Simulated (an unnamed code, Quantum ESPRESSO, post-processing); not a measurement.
# 2H-TaOSe, 1 layer in an electric field, part 5 of 6

Aim: how 2H-TaOSe, 1 layer screens a field along its normal, and what the field does to its bands.

Quantum ESPRESSO 7.5; plane-wave DFT, PBE, GBRV ultrasoft pseudopotentials; geometry and cross-check by the unnamed code with PAW datasets.

So far. Step 11 (SCF with pw.x: field 0.3 V/Å): The dipole goes from -0.0174 to 0.0494 e Å, 0.2226 e Å per V/Å. Step 12 (Electrostatic potential): The slope in the vacuum is 0.300 eV/Å for an applied 0.30 V/Å, as it should be.

### 13. Band structure: field 0.3 V/Å

The input, f3.bands.in:

```
&control
  prefix = 'f3.bands'
  outdir = './out'
  pseudo_dir = './pseudo'
  calculation = 'bands'
  tefield = .true.
  dipfield = .true.
/
&system
  ibrav = 0
  nat = 3
  ntyp = 3
  ecutwfc = 40
  ecutrho = 200
  occupations = 'smearing'
  smearing = 'fd'
  degauss = 0.004
  edir = 3
  emaxpos = 0.97
  eopreg = 0.04
  eamp = 0.00583407
  nbnd = 18
/
&electrons
  conv_thr = 1e-07
  mixing_beta = 0.4
  electron_maxstep = 120
  mixing_mode = 'local-TF'
/
ATOMIC_SPECIES
  Se  78.9710  se_pbe_v1.uspp.F.UPF
  Ta  180.9479  ta_pbe_v1.uspp.F.UPF
  O   15.9990  o_pbe_v1.2.uspp.F.UPF
CELL_PARAMETERS angstrom
  3.21503995074146 0.00000000000000 -0.00000000000000
  -1.60751997537073 2.78430627152397 0.00000000000000
  -0.00000000000000 0.00000000000000 20.18228615200000
ATOMIC_POSITIONS crystal
  Se  0.333333333333 0.666666666667 0.430332156954
  Ta  -0.000000000000 -0.000000000000 0.519970306048
  O   0.333333333333 0.666666666667 0.570548967398
K_POINTS crystal_b
4
  0.0000000000 0.0000000000 0.0000000000 14
  0.5000000000 0.0000000000 0.0000000000 14
  0.3333333333 0.3333333333 0.0000000000 14
  0.0000000000 0.0000000000 0.0000000000 1
```

Command:

```
$ cp -r out/f3.save out/f3.bands.save
$ cp out/f3.xml out/f3.bands.xml
$ OMP_NUM_THREADS=1 mpirun -n 4 pw.x -nk 4 -in f3.bands.in > f3.bands.out
```

Numbers of over 12 decimals in the logs are rounded to 6 here.

The log of the run:

```text
[banner, memory and clock lines left out]
Program PWSCF v.7.5 starts
[citation notice left out]

[...]
bravais-lattice index     =            0
     lattice parameter (alat)  =       6.0755  a.u.
     unit-cell volume          =    1219.1870 (a.u.)^3
     number of atoms/cell      =            3
     number of atomic types    =            3
     number of electrons       =        25.00
     number of Kohn-Sham states=           18
     kinetic-energy cutoff     =      40.0000  Ry
     charge density cutoff     =     200.0000  Ry
     Exchange-correlation= SLA  PW   PBE  PBE
                           (   1   4   3   4   0   0   0)

[...]
PseudoPot. # 1 for Se read from file:
     ./pseudo/se_pbe_v1.uspp.F.UPF
     Pseudo is Ultrasoft + core correction, Zval =  6.0
     Generated by new atomic code, or converted to UPF format
     Using radial grid of  877 points,  6 beta functions with:
                l(1) =   0
                l(2) =   0
                l(3) =   1
                l(4) =   1
                l(5) =   2
                l(6) =   2
     Q(r) pseudized with  8 coefficients,  rinner =    1.300   1.300   1.300
                                                       1.300   1.300

     PseudoPot. # 2 for Ta read from file:
     ./pseudo/ta_pbe_v1.uspp.F.UPF
     Pseudo is Ultrasoft + core correction, Zval = 13.0
     Generated by new atomic code, or converted to UPF format
     Using radial grid of  921 points,  7 beta functions with:
                l(1) =   0
                l(2) =   0
                l(3) =   1
                l(4) =   1
                l(5) =   2
                l(6) =   2
                l(7) =   3
     Q(r) pseudized with  6 coefficients,  rinner =    1.300   1.300   1.300
                                                       1.300   1.300   1.300
                                                       1.300

     PseudoPot. # 3 for O  read from file:
     ./pseudo/o_pbe_v1.2.uspp.F.UPF
     Pseudo is Ultrasoft + core correction, Zval =  6.0
     Generated by new atomic code, or converted to UPF format
     Using radial grid of  737 points,  5 beta functions with:
                l(1) =   0
                l(2) =   0
                l(3) =   1
                l(4) =   1
                l(5) =   2
     Q(r) pseudized with  8 coefficients,  rinner =    0.900   0.900   0.900
                                                       0.900   0.900

     atomic species   valence    mass     pseudopotential
     Se                6.00    78.97100     Se( 1.00)
     Ta               13.00   180.94790     Ta( 1.00)
     O                 6.00    15.99900     O ( 1.00)

     No symmetry found

[...]
number of k points=    43  Fermi-Dirac smearing, width (Ry)=  0.0040
[...]
Dense  grid:    58341 G-vectors     FFT dimensions: (  27,  27, 180)

     Smooth grid:    41661 G-vectors     FFT dimensions: (  25,  25, 160)

     The potential is recalculated from file :
     ./out/f3.bands.save/charge-density

     negative rho (up, down):  9.771E-02 0.000E+00

     Adding external electric field

     Computed dipole along edir(3) :
        Dipole                0.0934 Ry au,          0.2373 Debye
        Dipole field          0.0010 Ry au,

        E field amplitude [Ha a.u.]:  5.8341E-03
        Potential amp.        0.3567 Ry
        Total length         36.6134 bohr

     Starting wfcs are   21 randomized atomic wfcs

     Band Structure Calculation
     Davidson diagonalization with overlap

     ethr =  4.00E-10,  avg # of iterations = 49.0

     End of band structure calculation

          k = 0.0000 0.0000 0.0000 (  5177 PWs)   bands (ev):

   -69.4240 -35.9901 -35.6961 -35.6961 -20.0665 -14.9304  -7.1539  -6.1027
    -6.1027  -3.7869  -1.4647  -1.4647   0.4282   2.4181   2.7319   2.7327
     2.7327   2.8534

          k = 0.0357 0.0206 0.0000 (  5177 PWs)   bands (ev):

   -69.4237 -35.9889 -35.7024 -35.6975 -20.0594 -14.9166  -7.1370  -6.1248
    -6.0939  -3.7676  -1.5448  -1.4851   0.4235   2.3783   2.6424   2.7204
     2.7450   2.8891

[...]
```

Band numbers count within the set of bands kept for display. Electronic bands along the path, in eV, zero at the Fermi level; # counts the bands kept:

```
  point     #3     #4     #5     #6     #7    #8    #9   #10
      Γ  -5.28  -2.96  -0.64  -0.64   1.25  3.24  3.56  3.56
halfway  -5.00  -3.26  -2.32  -1.15   0.16  2.60  3.30  3.92
      M  -4.91  -4.60  -2.07  -1.26  -0.23  2.89  3.74  3.75
halfway  -4.73  -4.43  -2.70  -2.06   0.05  2.60  3.61  4.27
      K  -4.63  -4.49  -3.78  -2.07  -0.02  2.29  3.68  4.86
halfway  -4.98  -3.35  -2.41  -1.70   0.09  2.62  3.32  3.92
      Γ  -5.28  -2.96  -0.64  -0.64   1.25  3.24  3.56  3.56
```

Upper empty bands that drop with the field can be states of the vacuum, held by the sawtooth; they depend on the cell's width.

### 14. Valence density

plot_num = 0 writes the valence density.

The input, f0.rho.in:

```
&inputpp
  prefix = 'f0'
  outdir = './out'
  filplot = 'f0.rho.dat'
  plot_num = 0
/
```

Command:

```
$ OMP_NUM_THREADS=1 mpirun -n 4 pp.x -in f0.rho.in > f0.rho.out
```

The log of the run:

```text
[banner, memory and clock lines left out]
Program POST-PROC v.7.5 starts

          URL

     ./out/f0.save/

     IMPORTANT: XC functional enforced from input :
     Exchange-correlation= PBE
                           (   1   4   3   4   0   0   0)
     Any further DFT definition will be discarded
     Please, verify this is what you really want

     negative rho (up, down):  9.771E-02 0.000E+00

     Adding external electric field

     Computed dipole along edir(3) :
        Dipole               -0.0328 Ry au,         -0.0834 Debye
        Dipole field         -0.0003 Ry au,

        Potential amp.        0.0248 Ry
        Total length         36.6134 bohr

     Calling punch_plot, plot_num =   0
     Writing data to file  f0.rho.dat
     Message from routine chdens:
     namelist plot not found or invalid, exiting
```

Numbers from this step:

```
electrons by integration : 25.00 e
```

Mean over planes. Valence density, planar mean against z:

z (Å), valence density, planar mean (e/Å³) and a bar:
```
      5.0       0.00 
      5.5       0.00 
      6.0       0.00 
      6.5       0.00 
      7.0       0.02 #
      7.5       0.08 ##
      8.0       0.26 ########
      8.5       0.36 ###########
      9.0       0.39 ############
      9.5       0.40 ############
     10.0       0.77 #######################
     10.5       0.99 ##############################
     11.0       0.97 #############################
     11.5       0.86 ##########################
     12.0       0.34 ##########
     12.5       0.05 ##
     13.0       0.01 
     13.5       0.00 
     14.0       0.00 
     14.5       0.00
```

Valence density in the ca plane at fractional y = 0.667, with atoms of Se and O within 0.2 Å of it. It is the smooth field of the valence electrons, not physical close to the nuclei.

Ten steps, logarithmic in the rise over the least value, from '0' (0.0 e/Å³) to '9' (5.9 e/Å³), each cell a mean:
```
00000000000001223334454321000000000000000000
00000000000001223334554321000000000000000000
00000000000012344444444443100000000000000000
00000000000023555554345775310000000000000000
00000000000124556454347998420000000000000000
00000000000124557454347998420000000000000000
00000000000023555554346776310000000000000000
00000000000012345444444443100000000000000000
```
Columns run along c (16.0 Å, from fractional 0.15 to 0.94 of the cell), rows up along a (3.2 Å). Atoms in or near the plane, at fractional coordinates: Se at (0.43, 0.33), O at (0.57, 0.33).

The density integrates to 25.000 electrons, as the 25 of the input ask.

### 15. Valence density

The input, f2.rho.in:

```
&inputpp
  prefix = 'f2'
  outdir = './out'
  filplot = 'f2.rho.dat'
  plot_num = 0
/
```

Command:

```
$ OMP_NUM_THREADS=1 mpirun -n 4 pp.x -in f2.rho.in > f2.rho.out
```

### 16. Charge moved by a field of 0.2 V/Å

Numbers from this step:

* largest charge moved across a plane: 0.001159 e/Å²
* dipole step: -0.8992 eV

Planar mean against z:

```
z (Å)  planar mean (e/Å³)
  3.0              5.9e-8
  3.5              2.0e-7
  4.0              6.7e-7
  4.5              2.2e-6
  5.0              7.3e-6
  5.5              2.3e-5
  6.0              6.7e-5
  6.5              1.8e-4
  7.0              4.3e-4
  7.5              7.1e-4
  8.0              4.8e-4
  8.5              2.1e-4
  9.0              2.2e-4
  9.5             -1.7e-4
 10.0             -2.5e-4
 10.5              1.9e-4
 11.0             -1.4e-4
 11.5             -3.9e-4
 12.0             -6.9e-4
 12.5             -5.5e-4
 13.0             -2.2e-4
 13.5             -7.4e-5
 14.0             -2.2e-5
 14.5             -6.0e-6
 15.0             -1.6e-6
 15.5             -4.0e-7
 16.0             -1.0e-7
 16.5             -2.7e-8
```

Running integral, electrons below z against z:

```
z (Å)  running integral, electrons below z (e/Å²)
    3                                      2.8e-8
    4                                      3.2e-7
    5                                      3.5e-6
    6                                      3.4e-5
    7                                      2.6e-4
    8                                      8.8e-4
    9                                     0.00112
   10                                      9.8e-4
   11                                     0.00103
   12                                      5.9e-4
   13                                      8.6e-5
   14                                      7.2e-6
   15                                      4.9e-7
   16                                      3.2e-8
```

### 17. Polarisability from the dipole between 0 and 0.1 V/A

This step gave:

| Quantity | Value |
| --- | --- |
| change of slope in the vacuum | 0.10000 eV/Å |
| polarisability a cell | 3.199 Å³ |
| sheet polarisability 4πα/A | 4.490 Å |

Change of the potential energy, second field less first against z:

```
z (Å)  change of the potential energy, second field less first (eV)
    0                                                        -0.362
    1                                                        -0.654
    2                                                        -0.554
    3                                                        -0.454
    4                                                        -0.354
    5                                                        -0.254
    6                                                        -0.155
    7                                                       -0.0644
    8                                                       -0.0122
    9                                                      -0.00216
   10                                                      -0.00238
   11                                                       0.00679
   12                                                        0.0292
   13                                                         0.101
   14                                                         0.197
   15                                                         0.297
   16                                                         0.397
   17                                                         0.497
   18                                                         0.597
   19                                                         0.697
   20                                                       -0.0257
```

### 18. Dipole against field

The dipole along the normal, dipole moment by applied field:

```
applied field (V/Å)  dipole along the normal, dipole moment (e·Å)
              0.000                                       -0.0174
              0.100                                       0.00485
              0.200                                        0.0271
              0.300                                        0.0494
```

### 19. The same in the unnamed code: field 0.1 V/Å

A second code with its own PAW datasets, on the same atoms.

Level of this step: plane-wave DFT, PBE, unnamed-code PAW (unnamed code).

The input, input.yaml:

```yaml
crystal:
  lattice:
    - [3.2150399507, 0.0, 0.0]
    - [-1.6075199754, 2.7843062715, 0.0]
    - [0.0, 0.0, 20.182286152]
  atoms:
    - { symbol: Se, position: [0.3333333333, 0.6666666667, 0.430332157] }
    - { symbol: Ta, position: [0.0, 0.0, 0.519970306] }
    - { symbol: O, position: [0.3333333333, 0.6666666667, 0.5705489674] }
kpoints:
  mp_grid: { grid: [12, 12, 1] }
hamiltonian:
  xc: pbe
scf:
  occupations: { method: fermi_dirac, width: 0.054 }
  convergence: { dr2_threshold: 1.0e-09 }
efield:
  axis: 3
  dipole_correction: true
  ramp_position: 0.97
  ramp_width: 0.04
  amplitude: 0.1
output:
  write_potential: true
  write_density: true
  volumetric_format: npy
```

Command:

```
$ dft run input.yaml --threads 4 --pin off --max-ram 8192MiB --backend cpu --events-out ev --progress --plain --runs-dir out
```

The log of the run:

```text
[...]
Crystal: 3 atoms, lattice volume = 180.665 Å³
Basis set: ecut = 420 eV, 3571 PW (Γ)
Bands: 22, of which v1, the nominal top of the filled ones, is band 18 counted from 1 (17 counted from 0)
Symmetry: 6 space group operations
[...]
k-points: 19 of 144 (time reversal used)
[...]
SCF iter   1: F=—  HF=-15972.450765 eV  |F-HF|=—  |Δ(HF+E_count)|=         —  Δρ=5.88e-2  dr2=7.27e0  ethr=3.10e-3  p=0.025 e·Å  D=2.46e-2 V/Å  ΔV_dip=-0.50 eV  dr2_dipole=9.07e-2  V_vac-E_F(+/−)=7.08/5.74 eV  ⟨swp⟩=8.8  Hψ=2254  notcnv=0
[...]
SCF iter  14: F=-15970.665253 eV  HF=-15970.665253 eV  |F-HF|=1.70e-9  |Δ(HF+E_count)|=   9.35e-9  Δρ=3.97e-7  dr2=3.88e-10  ethr=2.86e-12  p=0.005 e·Å  D=5.20e-3 V/Å  ΔV_dip=-0.10 eV  dr2_dipole=7.86e-13  V_vac-E_F(+/−)=6.15/4.42 eV  ⟨swp⟩=4.8  Hψ=1359  notcnv=0
SCF 1 converged in 14 iterations: F = -15970.665253 eV  dr2 = 3.88e-10
[...]
SCF converged after 14 iterations
Free energy (F): -15970.665253 eV
[...]
Internal energy: -15970.624210 eV  (E = F + TS)
E sigma→0 (E₀):  -15970.644732 eV
Entropy (-TS):   -0.041043 eV (-13.681 meV/atom)
Fermi energy:    -0.496603 eV
Dipole field:    D = 0.005196 V/Å  (p = 0.005187 e·Å, saw-weighted, corrected)
Work function:   not extracted (applied field tilts the vacuum); planar V_es + V_field profile in the machine report
[...]
--- Band table (eV; the first three rows and the last of 19) ---
  k-point 0: bands = [... 14 lower, -3.4364, -1.1258, -1.1258, 0.7615, 2.7939, 3.0690, 3.0690, 3.1830]
  k-point 1: bands = [... 14 lower, -3.3415, -1.5266, -1.2282, 0.6886, 2.6636, 2.7666, 3.0044, 3.3703]
  k-point 2: bands = [... 14 lower, -3.1912, -2.4104, -1.4450, 0.2498, 2.3042, 2.8778, 2.9595, 3.8134]
  k-point 18: bands = [... 14 lower, -4.9690, -4.2640, -2.5595, -0.5111, 1.7899, 3.2089, 4.3811, 4.4264]
```

Run time: 2.6 s. Hardware: 4 threads; peak memory 0.45 GiB.

Numbers from this step:

```
free energy             : -15970.6653 eV
energy at zero smearing : -15970.6447 eV
smearing term TS        : 0.04104 eV
Fermi energy            : -0.4966 eV
dipole along the normal : 0.005187 e·Å
```

At 0.1 V/Å the unnamed code's dipole is 0.0052 e Å against 0.0049 from pw.x.

### 20. The same in the unnamed code: field -0.1 V/Å

input.yaml, as its differences from the input of step 19:

```diff
@@ -21,3 +21,3 @@
   ramp_width: 0.04
-  amplitude: 0.1
+  amplitude: -0.1
 output:
```

The log of the run:

```text
[...]
Crystal: 3 atoms, lattice volume = 180.665 Å³
Basis set: ecut = 420 eV, 3571 PW (Γ)
Bands: 22, of which v1, the nominal top of the filled ones, is band 18 counted from 1 (17 counted from 0)
Symmetry: 6 space group operations
[...]
k-points: 19 of 144 (time reversal used)
[...]
--- Band table (eV; the first three rows and the last of 19) ---
  k-point 0: bands = [... 14 lower, -3.4113, -1.1102, -1.1102, 0.7679, 2.7806, 3.0834, 3.0834, 3.1948]
  k-point 1: bands = [... 14 lower, -3.3156, -1.5104, -1.2118, 0.6947, 2.6588, 2.7825, 3.0193, 3.3814]
  k-point 2: bands = [... 14 lower, -3.1664, -2.3903, -1.4270, 0.2546, 2.3238, 2.8925, 2.9510, 3.8242]
  k-point 18: bands = [... 14 lower, -4.9514, -4.2480, -2.5395, -0.4995, 1.7925, 3.2352, 4.4021, 4.4373]
[key lines of the parts left out:]
SCF converged after 14 iterations
Free energy (F): -15970.668659 eV
Fermi energy:    -0.490101 eV
Dipole field:    D = -0.039295 V/Å  (p = -0.039233 e·Å, saw-weighted, corrected)
```

The job ended after 2.6 s (4 threads; peak memory 0.45 GiB; 9.6 s of CPU time).

This step gave:

| Quantity | Value |
| --- | --- |
| free energy | -15970.6687 eV |
| energy at zero smearing | -15970.6482 eV |
| smearing term TS | 0.04095 eV |
| Fermi energy | -0.4901 eV |
| dipole along the normal | -0.03923 e·Å |

### 21. Dipole against field, the unnamed code

Table of dipole along the normal, dipole moment by applied field:

```
applied field (V/Å)  dipole along the normal, dipole moment (e·Å)
            -0.1000                                       -0.0392
             0.0000                                       -0.0171
             0.1000                                       0.00519
```

(Continued in part 6 of 6.)

[Logs are printed without paths, hosts, clocks, repeated set-up lines and the standing remarks that a program may print on its own settings, such as how far it seeks lower states.]

[Hosts, paths, dates, database ids (printed as entryN), source tags and the programs' standing remarks are cut or masked in the printed files.]

[Maps of the electrostatic potential energy from the unnamed code leave out the sawtooth potential of an applied field or a dipole correction, so their vacuum need not be flat; planar profiles and work functions include it.]
